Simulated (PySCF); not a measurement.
Gas-phase reaction: 3 CCl4 + C = 4 CCl3

Method: PySCF energies (xtb for GFN2) plus ideal-gas RRHO corrections (1 bar). 'Table' is the NASA 1993 thermochemical table (part measured, part estimated). † marks an energy on the PBE0/def2-TZVP geometry and frequencies; other levels use their own. MP2 and CCSD(T) freeze the core. 6-31G* has spherical d functions here. Open shells (unrestricted): C (multiplicity 3, electronic degeneracy 9), CCl3 (multiplicity 2); the rest are closed-shell singlets. GFN2 has no spin-polarisation term. Spin-orbit splitting is ignored; it lowers the true energy and changes the entropy of C. B3LYP is the form with VWN-RPA correlation. MP2 isn't extrapolated to the basis-set limit; its ΔH°(298 K) is -106.8 kJ in def2-SVP and -101.7 kJ in def2-TZVPP. CCSD(T) isn't extrapolated to the basis-set limit; its ΔH°(298 K) is -133.3 kJ in def2-SVP and -134.2 kJ in def2-TZVPP. The harmonic model lacks anharmonicity and excited electronic states, which grow with temperature; levels with a mode under 35 cm⁻¹ are left out. The table's entry may be an old estimate for CCl3 (not checked at source).

| level | ΔH°(298 K), kJ | minus table | ΔG°(800 K), kJ |
|---|---|---|---|
| table | -111.3 | - | -185.8 |
| B3LYP/6-31G* | -222.5 | -111.2 | -311.9 |
| CCSD(T)/def2-SVP† | -133.3 | -22.0 | -224.5 |
| GFN2-xTB | -327.9 | -216.6 | -406.9 |
| HF/def2-TZVP† | -202.9 | -91.6 | -294.2 |
| MP2/def2-TZVPP† | -101.7 | 9.6 | -193.0 |
| PBE/def2-SVP | -247.9 | -136.6 | -335.0 |
| PBE0/def2-QZVP† | -251.4 | -140.1 | -342.6 |
| PBE0/def2-SVP† | -229.5 | -118.2 | -320.7 |
| LDA/def2-TZVP† | -257.4 | -146.1 | -348.7 |
| ωB97M-V/def2-TZVP† | -153.1 | -41.8 | -244.3 |
| ωB97X-V/def2-TZVP† | -182.0 | -70.7 | -273.3 |
